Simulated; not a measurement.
Input:
A basis named .json is the Basis Set Exchange file of that set.

Input for the program:
```yaml
crystal:
  periodic: [false, false, false]
  atoms:
    - {symbol: Na, position_ang: [-0.00000000, -0.00000000, -0.16939466]}
    - {symbol: H, position_ang: [0.00000000, 0.00000000, 1.86334128]}
basis:
  gaussian:
    orbitals: def2-TZVPPD.json
total_charge: -1
magnetization: {spin_polarized: true, initial_magnetization: 1}
correlation: {method: ccsd_t, electrons: outside_noble_gas}
```

Question: Which total energy does the run end on?

Answer: -162.43241 Eh (CCSD(T)/def2-TZVPPD). The basis has 52 functions.
